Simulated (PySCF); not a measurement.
Stepwise substitution at one centre (Si F-Cl). All species are isolated molecules in the gas phase. Strings in code marks are SMILES.

Calculation: PySCF 2.14.0 with PBE0-D3(BJ)/def2-TZVP. Excitations are Tamm–Dancoff values on a coarser integration grid. The basis has no diffuse functions, so Rydberg states are missing or too high.

```
species                                       HOMO–LUMO gap (eV)  S1 oscillator strength  T1 excitation (TDA) (eV)  S1 excitation (TDA) (eV)
--------------------------------------------  ------------------  ----------------------  ------------------------  ------------------------
0 of 4 F replaced by Cl                                    13.30                   0.000                         –                     11.45
1 of 4 F replaced by Cl (`F[Si](F)(Cl)F`)                  10.86                   0.026                      8.58                      9.22
2 of 4 F replaced by Cl                                    10.04                   0.037                      7.84                      8.50
3 of 4 F replaced by Cl (`F[Si](Cl)(Cl)Cl`)                 9.37                   0.000                      7.35                      7.86
4 of 4 F replaced by Cl (`Cl[Si](Cl)(Cl)Cl`)                8.98                   0.000                         –                      7.54
```
